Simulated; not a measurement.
# 2H-YI2 bilayer (2H stacking) in a perpendicular field, part 3 of 3

What dipole does a perpendicular field induce in the 2H-YI2 bilayer (2H stacking)? A positive field points along +c.

Plane-wave DFT, PBE-D3(BJ), built-in PAW (the session's first sound run).

So far. Step 6 (Single point, field 0.1 V/Å): The dipole is 0.104 e·Å. Step 7 (Atoms held, field 0.2 V/Å): The dipole is 0.208 e·Å.

## 8. Atoms held, field 0.3 V/Å

Input file input.yaml:

```yaml
crystal:
  lattice:
    - [4.0364671447, 0.0, 0.0]
    - [-2.0182335723, 3.4956830888, 0.0]
    - [0.0, 0.0, 29.5265838873]
  atoms:
    - { symbol: I, position: [0.3333333333, 0.6666666667, 0.3048100666], spin: 0.01 }
    - { symbol: "Y", position: [0.0, 0.0, 0.3734808369], spin: 0.38 }
    - { symbol: I, position: [0.3333333333, 0.6666666667, 0.4419681153], spin: 0.01 }
    - { symbol: I, position: [0.0, 0.0, 0.5580318847], spin: 0.01 }
    - { symbol: "Y", position: [0.3333333333, 0.6666666667, 0.6265191631], spin: 0.38 }
    - { symbol: I, position: [0.0, 0.0, 0.6951899334], spin: 0.01 }
magnetization:
  spin_polarized: true
kpoints:
  mp_grid: { grid: [12, 12, 1] }
  band_path:
    path: [[0, 0, 0], [0.5, 0, 0], [0.33333333, 0.33333333, 0], [0, 0, 0]]
    npoints: 16
hamiltonian:
  xc: pbe
  dispersion: d3bj
scf:
  occupations: { method: fermi_dirac, width: 0.05 }
  convergence: { dr2_threshold: 1.0e-10 }
efield:
  axis: 3
  dipole_correction: true
  ramp_position: 0.9667
  ramp_width: 0.0665
  amplitude: 0.3
output:
  dos: { projected: true, e_range: [-6, 5] }
  bader: true
  write_potential: true
  write_density: true
  volumetric_format: npy
  elf: true
```

Launch:

```bash
$ dft run input.yaml --threads 4 --pin off --max-ram 12288MiB --backend cpu --events-out ev --progress --plain --runs-dir out
```

Numbers of over 12 decimals in the logs are rounded to 6 here.

The log of the run:

```text
[...]
Crystal: 6 atoms, lattice volume = 416.626 Å³
Basis set: ecut = 420 eV, 8115 PW (Γ)
Bands: 55, of which v1, the nominal top of the filled ones, is band 45 counted from 1 (44 counted from 0)
Symmetry: 6 space group operations
k-points: 19 of 144 (time reversal used)
[...]
Starting moments: Σ|m| = 0.8 μB on 6 of 6 sites
[...]
--- Bader charges: 6 sites ---
  site symbol  charge [e]  shift [e]    m [muB]
     0      I     -0.7317     0.0000     0.1529
     1      Y      1.4273     0.0000     0.6490
     2      I     -0.7170     0.0000     0.1523
     3      I     -0.7198     0.0000     0.1563
     4      Y      1.4441     0.0000     0.6495
     5      I     -0.7029     0.0000     0.1505
  estimated error of the sums over rays = 2.6e-4 e
[key lines of the parts left out:]
SCF converged after 16 iterations
Magnetization: 1.9105 μB (45.9553 up, 44.0447 down)
Free energy (F): -37758.515657 eV
Fermi energy:    2.856829 eV
Dipole field:    D = 0.135756 V/Å  (p = 0.312569 e·Å, saw-weighted, corrected)
```

Wall time 44 s (4 threads of AMD EPYC 9R14 (Zen 4), shared host); peak memory 1.6 GiB.

The dipole is 0.313 e·Å.

## 9. Response, atoms held

This step: plane-wave DFT, PBE-D3(BJ), built-in PAW; response to a field along the normal, atoms held.

The dipoles give the slope, and the difference of two potentials shows where the field is screened.

This step gave:

| Property | Result |
| --- | --- |
| equivalent conductor thickness p/(ε₀AE) | 13.34 Å |
| distance between the outer atoms | 11.53 Å |

The dipole of the cell by applied field:

```
applied field (V/Å)  dipole of the cell (e·Å)
             -0.050                   -0.0520
              0.000                   -2.7e-6
              0.050                    0.0520
              0.100                     0.104
              0.200                     0.208
              0.300                     0.313
```

The total moment by applied field:

```
applied field (V/Å)  total moment (μB)
             -0.050               1.92
              0.000               1.92
              0.050               1.92
              0.100               1.92
              0.200               1.92
              0.300               1.91
```

Local field over the applied field, running mean. From the potentials at -0.05 and 0.05 V/Å; running mean over 2.5 Å. Local field over applied field against z:

```
z (Å)  local field over applied field
    5                           0.994
    6                           0.956
    7                           0.772
    8                           0.440
    9                           0.162
   10                          0.0999
   11                          0.0804
   12                          0.0281
   13                          0.0105
   14                          0.0362
   15                          0.0450
   16                          0.0230
   17                         0.00885
   18                          0.0587
   19                          0.0899
   20                           0.114
   21                           0.271
   22                           0.604
   23                           0.887
   24                           0.983
   25                           0.998
```

Electrons, planar mean, per unit field. The induced electron density by z:

z (Å), induced electron density (e/Å³ per V/Å) and a bar from the least value:
```
        5    0.00003 ##############
        6    0.00021 ###############
        7    0.00137 #####################
        8    0.00329 ##############################
        9    0.00076 ##################
       10   -0.00099 #########
       11    0.00132 ####################
       12    0.00024 ###############
       13   -0.00007 ##############
       14   -0.00037 ############
       15    0.00016 ###############
       16    0.00023 ###############
       17    0.00001 ##############
       18   -0.00029 #############
       19    0.00016 ###############
       20    0.00001 ##############
       21   -0.00134 #######
       22   -0.00285 
       23   -0.00058 ###########
       24   -0.00008 ##############
       25   -0.00001 ##############
```

By hand: between -0.05 and 0.05 V/Å the dipole changes by 0.1040 e·Å, a slope of 1.040 e·Å²/V. A perfect conductor of thickness t has p = ε₀AEt, so t = 180.95 × 1.040 / 14.110 = 13.34 Å (e/ε₀ = 180.95 V·Å, A in Å²).

The induced dipole is that of a conductor 13.34 Å thick.

## 10. The same run with other settings: hamiltonian.dispersion = "d3bjatm" and basis.xc_grid = 1

This step: plane-wave DFT, PBE-D3(BJ), built-in PAW, but for the change named below.

A run with a changed input: it repeats the earlier run at 0.05 V/Å with hamiltonian.dispersion from d3bj to d3bjatm and basis.xc_grid to 1.

Edit input.yaml of step 8 so:

```diff
@@ -21,3 +21,3 @@
   xc: pbe
-  dispersion: d3bj
+  dispersion: d3bjatm
 scf:
@@ -28,8 +28,6 @@
   dipole_correction: true
-  ramp_position: 0.9667
-  ramp_width: 0.0665
-  amplitude: 0.3
+  ramp_position: 0.97
+  ramp_width: 0.06
+  amplitude: 0.05
 output:
-  dos: { projected: true, e_range: [-6, 5] }
-  bader: true
   write_potential: true
@@ -37,2 +35,3 @@
   volumetric_format: npy
-  elf: true
+basis:
+  xc_grid: 1
```

The log of the run:

```text
[...]
Crystal: 6 atoms, lattice volume = 416.626 Å³
Basis set: ecut = 420 eV, 8115 PW (Γ)
Bands: 55, of which v1, the nominal top of the filled ones, is band 45 counted from 1 (44 counted from 0)
Symmetry: 6 space group operations
k-points: 19 of 144 (time reversal used)
[...]
Starting moments: Σ|m| = 0.8 μB on 6 of 6 sites
[...]
SCF iter  14: F=-37758.415259 eV  HF=-37758.415259 eV  |F-HF|=2.18e-11  |Δ(HF+E_count)|=  3.64e-10  Δρ=6.95e-8 (↑6.95e-8 ↓5.21e-8)  dr2=4.65e-11  dr2_m=1.05e-11  M=1.923 μB ∫|m|=1.986 μB  ethr=1.00e-12  p=0.052 e·Å  D=2.26e-2 V/Å  ΔV_dip=-0.67 eV  dr2_dipole=9.17e-12  V_vac-E_F(+/−)=3.95/3.26 eV  ⟨swp⟩=9.5  Hψ=8189  notcnv=0
SCF 1 converged in 14 iterations: F = -37758.415259 eV  dr2 = 4.65e-11
[...]
SCF converged after 14 iterations
Magnetization: 1.9230 μB (45.9615 up, 44.0385 down)
Absolute magnetization: 1.9890 μB (∫|ρ↑−ρ↓|, with the PAW one-centre terms)
[...]
Per-site moments (μB) at R_I (Å): [(0.013367, 1.274234), (0.381791, 1.272768), (0.013413, 1.272768), (0.013277, 1.272768), (0.382285, 1.272768), (0.013227, 1.274234)]
Free energy (F): -37758.415259 eV
[...]
Internal energy: -37758.406384 eV  (E = F + TS)
E sigma→0 (E₀):  -37758.410822 eV
Entropy (-TS):   -0.008875 eV (-1.479 meV/atom)
Fermi energy:    2.862601 eV
Dipole field:    D = 0.022593 V/Å  (p = 0.052019 e·Å, saw-weighted, corrected)
Work function:   not extracted (applied field tilts the vacuum); planar V_es + V_field profile in the machine report
[...]
--- Band table (eV; the first three rows and the last of 38) ---
  k-point 0 ↑: bands = [... 41 lower, 0.0745, 0.1346, 0.1346, 2.6448, 2.9282, 4.1384, 4.1384, 4.2069, ... 6 higher]
  k-point 1 ↑: bands = [... 41 lower, -0.0592, -0.0038, 0.0586, 2.6470, 2.8430, 4.0817, 4.1148, 4.1727, ... 6 higher]
  k-point 2 ↑: bands = [... 41 lower, -0.2049, -0.1735, -0.1310, 2.5759, 2.5950, 3.9430, 4.1489, 4.3023, ... 6 higher]
  k-point 18 ↓: bands = [... 41 lower, -1.4258, -0.7438, -0.7246, 3.8866, 3.9736, 4.9624, 5.2733, 5.2866, ... 6 higher]
```

Wall time 33 s (4 threads); peak memory 1.6 GiB.

This step gave:

- energy at zero smearing: -37758.4108 eV
- total moment: 1.923 μB
- site moments: 0.01337, 0.3818, 0.01341, 0.01328, 0.3823, 0.01323 μB
- dipole along the normal: 0.05202 e·Å

Deep bands are left out, so band numbers here count from the lowest band kept and differ from the log's. Electronic bands along the path, in eV, zero at the Fermi level; # counts the bands kept:

```
  point  up #13  up #14  up #15  up #16  down #13  down #14  down #15  down #16
      Γ   -0.22    0.07    1.28    1.28      0.51      0.69      1.84      1.84
halfway   -0.58   -0.49    1.21    1.46      0.33      0.43      1.69      1.90
      M   -0.96   -0.83    1.98    2.07      0.00      0.14      2.23      2.40
halfway   -0.54   -0.42    2.07    2.08      0.47      0.59      2.35      2.64
      K   -0.09    0.01    1.73    1.74      1.02      1.11      2.10      2.41
halfway   -0.52   -0.46    1.06    1.34      0.44      0.52      1.51      1.79
      Γ   -0.22    0.07    1.28    1.28      0.51      0.69      1.84      1.84
```

```
                     quantity  this run  earlier run  difference
dipole along the normal (e·Å)   0.05202      0.05202           0
            total moment (μB)     1.923        1.923           0
```

Nothing in the table moves by 0.01 in its unit (for the dipole 0.5 % and 5e-5 e·Å).

## 11. Varying the input

This step: plane-wave DFT, PBE-D3(BJ), built-in PAW.

Another changed input: it repeats the earlier run at 0.05 V/Å with basis.ecutwfc to 51.4 Ry and scf.mixing.preconditioner to kerker_dos.

Edit input.yaml of step 10 so:

```diff
@@ -21,3 +21,3 @@
   xc: pbe
-  dispersion: d3bjatm
+  dispersion: d3bj
 scf:
@@ -25,2 +25,3 @@
   convergence: { dr2_threshold: 1.0e-10 }
+  mixing: { preconditioner: kerker_dos }
 efield:
@@ -36,2 +37,2 @@
 basis:
-  xc_grid: 1
+  ecutwfc: "51.4 Ry"
```

The log of the run:

```text
[...]
Crystal: 6 atoms, lattice volume = 416.626 Å³
Basis set: ecut = 699.332627 eV, 17401 PW (Γ)
Bands: 55, of which v1, the nominal top of the filled ones, is band 45 counted from 1 (44 counted from 0)
Symmetry: 6 space group operations
k-points: 19 of 144 (time reversal used)
[...]
Starting moments: Σ|m| = 0.8 μB on 6 of 6 sites
[...]
spin=Collinear: DOS-adaptive Kerker preconditioning applied to the charge; magnetization (m = ρ↑ − ρ↓) channel mixes plain (no charge-response kernel on spin).
[...]
SCF iter  27: F=-37758.474345 eV  HF=-37758.474345 eV  |F-HF|=4.85e-9  |Δ(HF+E_count)|=   3.22e-8  Δρ=3.60e-8 (↑3.26e-8 ↓3.60e-8)  dr2=2.54e-11  dr2_m=2.25e-12  M=1.923 μB ∫|m|=1.986 μB  ethr=1.00e-12  p=0.052 e·Å  D=2.26e-2 V/Å  ΔV_dip=-0.67 eV  dr2_dipole=2.49e-13  V_vac-E_F(+/−)=3.95/3.26 eV  ⟨swp⟩=10.0  Hψ=7059  notcnv=0
SCF 1 converged in 27 iterations: F = -37758.474345 eV  dr2 = 2.54e-11
[...]
this state was not tested for a lower state beside it, because the mixer in use, unlike msr1, does not test its closes by its own steps (another_mixer; see scf.mixing.algorithm and scf.lower_state_search)
[...]
SCF converged after 27 iterations
Magnetization: 1.9231 μB (45.9615 up, 44.0385 down)
Absolute magnetization: 1.9891 μB (∫|ρ↑−ρ↓|, with the PAW one-centre terms)
[...]
Per-site moments (μB) at R_I (Å): [(0.013357, 1.274234), (0.381804, 1.272768), (0.013402, 1.272768), (0.013266, 1.272768), (0.382298, 1.272768), (0.013216, 1.274234)]
Free energy (F): -37758.474345 eV
[...]
Internal energy: -37758.465474 eV  (E = F + TS)
E sigma→0 (E₀):  -37758.469910 eV
Entropy (-TS):   -0.008871 eV (-1.478 meV/atom)
Fermi energy:    2.862591 eV
Dipole field:    D = 0.022590 V/Å  (p = 0.052013 e·Å, saw-weighted, corrected)
Work function:   not extracted (applied field tilts the vacuum); planar V_es + V_field profile in the machine report
[...]
--- Band table (eV; the first three rows and the last of 38) ---
  k-point 0 ↑: bands = [... 41 lower, 0.0746, 0.1347, 0.1347, 2.6447, 2.9281, 4.1383, 4.1383, 4.2069, ... 6 higher]
  k-point 1 ↑: bands = [... 41 lower, -0.0591, -0.0037, 0.0587, 2.6469, 2.8429, 4.0816, 4.1147, 4.1726, ... 6 higher]
  k-point 2 ↑: bands = [... 41 lower, -0.2049, -0.1734, -0.1310, 2.5758, 2.5949, 3.9429, 4.1488, 4.3023, ... 6 higher]
  k-point 18 ↓: bands = [... 41 lower, -1.4257, -0.7438, -0.7245, 3.8866, 3.9737, 4.9623, 5.2734, 5.2867, ... 6 higher]
```

Elapsed: 81 s, on 4 threads; peak memory 2.9 GiB.

This step gave:

```yaml
energy_at_zero_smearing: -37758.4699 eV
site_moments: 0.01336, 0.3818, 0.01340, 0.01327, 0.3823, 0.01322 μB
dipole_along_the_normal: 0.05201 e·Å
```

Deep bands are left out, so band numbers here count from the lowest band kept and differ from the log's. Electronic bands along the path, in eV, zero at the Fermi level; # counts the bands kept:

(Unchanged from step 10.)

```
                     quantity  this run  earlier run  difference
dipole along the normal (e·Å)   0.05201      0.05202     -6.3e-6
            total moment (μB)     1.923        1.923      5.6e-5
```

Nothing in the table moves by 0.01 in its unit (for the dipole 0.5 % and 5e-5 e·Å). The run took 27 SCF cycles against 14.

Of the bands kept, 1 crosses the Fermi level on this path, both spins counted.

## 12. Outcome

```
gap without field                          : none
work function, upper face                  : 3.62 eV
equivalent conductor thickness, atoms held : 13.3 Å
```

**Reading.** The induced dipole equals that of a perfect conductor 13.34 Å thick, while the outer atoms lie 11.53 Å apart. There is no gap over 0.03 eV, with or without the field. For an open d or f shell that can be the fault of a semilocal functional without a Hubbard term. The magnetic order is the one reached from the typed start; other orders were not compared. Spin-orbit coupling is left out, which matters for the bands of elements this heavy.

[Logs are printed without paths, hosts, clocks, repeated set-up lines and the standing remarks that a program may print on its own settings, such as how far it seeks lower states.]

[Hosts, paths, dates, database ids (printed as entryN), source tags and the programs' standing remarks are cut or masked in the printed files.]

[Maps of the electrostatic potential energy from the program leave out the sawtooth potential of an applied field or a dipole correction, so their vacuum need not be flat; planar profiles and work functions include it.]
